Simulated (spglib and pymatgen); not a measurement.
NdNiP: one structure

```cif
data_Nd4Ni4P4
_chemical_formula_sum 'Nd4 Ni4 P4'
_space_group_name_H-M_alt 'P63/mmc'
_space_group_IT_number 194
_space_group_name_Hall '-P 6c 2c'
_cell_length_a 3.94807
_cell_length_b 3.94807
_cell_length_c 16.21994
_cell_angle_alpha 90.000
_cell_angle_beta 90.000
_cell_angle_gamma 120.000
loop_
_atom_site_label
_atom_site_type_symbol
_atom_site_symmetry_multiplicity
_atom_site_Wyckoff_symbol
_atom_site_fract_x
_atom_site_fract_y
_atom_site_fract_z
_atom_site_occupancy
Nd1 Nd 2 a 0.00000 0.00000 0.00000 1
Nd2 Nd 2 b 0.00000 0.00000 0.25000 1
Ni1 Ni 4 f 0.33333 0.66667 0.12503 1
P1 P 4 f 0.66667 0.33333 0.12486 1
```

Question: Compute the powder pattern for Cu Kα radiation (λ = 1.54184 Å).

Answer: Simulated powder pattern, Cu Kα, λ = 1.54184 Å (kinematic, ideal powder, no thermal factors, no anomalous dispersion; the 30 strongest lines at most, above 1 %, up to 2θ = 90°):

```json
[
 {"2θ (°)": "21.92", "d (Å)": "4.055", "I/Imax (%)": "2.7", "hkl": "(0004)"},
 {"2θ (°)": "26.06", "d (Å)": "3.419", "I/Imax (%)": "25", "hkl": "(1 0 -1 0)"},
 {"2θ (°)": "26.64", "d (Å)": "3.346", "I/Imax (%)": "2.3", "hkl": "(1 0 -1 1)"},
 {"2θ (°)": "30.94", "d (Å)": "2.890", "I/Imax (%)": "1.6", "hkl": "(1 0 -1 3)"},
 {"2θ (°)": "34.31", "d (Å)": "2.614", "I/Imax (%)": "100", "hkl": "(1 0 -1 4)"},
 {"2θ (°)": "44.70", "d (Å)": "2.027", "I/Imax (%)": "12", "hkl": "(0008)"},
 {"2θ (°)": "45.97", "d (Å)": "1.974", "I/Imax (%)": "34", "hkl": "(1 1 -2 0)"},
 {"2θ (°)": "51.49", "d (Å)": "1.775", "I/Imax (%)": "2.1", "hkl": "(1 1 -2 4)"},
 {"2θ (°)": "52.47", "d (Å)": "1.744", "I/Imax (%)": "7.5", "hkl": "(1 0 -1 8)"},
 {"2θ (°)": "53.61", "d (Å)": "1.710", "I/Imax (%)": "3.5", "hkl": "(2 0 -2 0)"},
 {"2θ (°)": "58.60", "d (Å)": "1.575", "I/Imax (%)": "21", "hkl": "(2 0 -2 4)"},
 {"2θ (°)": "66.06", "d (Å)": "1.414", "I/Imax (%)": "22", "hkl": "(1 1 -2 8)"},
 {"2θ (°)": "72.29", "d (Å)": "1.307", "I/Imax (%)": "3.0", "hkl": "(2 0 -2 8)"},
 {"2θ (°)": "73.25", "d (Å)": "1.292", "I/Imax (%)": "2.9", "hkl": "(2 1 -3 0)"},
 {"2θ (°)": "75.66", "d (Å)": "1.257", "I/Imax (%)": "9.6", "hkl": "(1 0 -1 12)"},
 {"2θ (°)": "77.53", "d (Å)": "1.231", "I/Imax (%)": "18", "hkl": "(2 1 -3 4)"},
 {"2θ (°)": "85.13", "d (Å)": "1.140", "I/Imax (%)": "5.5", "hkl": "(3 0 -3 0)"}
]
```

The structure is the DFT-relaxed one (GGA, GGA+U or r2SCAN) of Materials Project entry mp-1102901. (spglib and pymatgen; tolerance 0.01 Å.)
